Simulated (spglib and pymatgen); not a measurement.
# Pd(Se3Br)2: a form to analyse

The cell below is in an arbitrary setting: basis, origin, orientation and order of atoms are not standard.

```
Pd(Se3Br)2
1.0
    3.67731     3.74618    -6.80293
   -2.26145    -3.53046    -8.60586
   -5.10030     0.19057     8.69837
Br Pd Se
2 1 6
Direct
  0.22088   0.49176   0.01943
  0.32038   0.09256   0.39137
  0.77063   0.79216   0.70540
  0.82172   0.49992   0.24563
  0.30663   0.51680   0.48372
  0.34928   0.80594   0.56623
  0.71954   0.08440   0.16517
  0.23463   0.06752   0.92708
  0.19198   0.77838   0.84457
```

### Question
Reduce this cell to its standard setting and name the space group.

### Answer
Triclinic, point group -1, Pearson symbol aP9; the primitive cell holds 9 atoms. Sites, in one of the equivalent choices of origin:

Space group P-1 (No. 2); a = 4.595 Å, b = 7.666 Å, c = 8.084 Å, α = 66.06°, β = 86.15°, γ = 80.40°

```json
[
 {"atom": "Pd", "site": "1a", "symmetry": "-1", "x": "0.0000", "y": "0.0000", "z": "0.0000"},
 {"atom": "Se", "site": "2i", "symmetry": "1", "x": "0.0537", "y": "0.5177", "z": "0.7577"},
 {"atom": "Se", "site": "2i", "symmetry": "1", "x": "0.1530", "y": "0.7316", "z": "0.2822"},
 {"atom": "Se", "site": "2i", "symmetry": "1", "x": "0.1675", "y": "0.2186", "z": "0.4891"},
 {"atom": "Br", "site": "2i", "symmetry": "1", "x": "0.6144", "y": "0.1642", "z": "0.1362"}
]
```

Coordinates from mp-568146 of the Materials Project (computed, not measured). (spglib and pymatgen; tolerance 0.01 Å.)
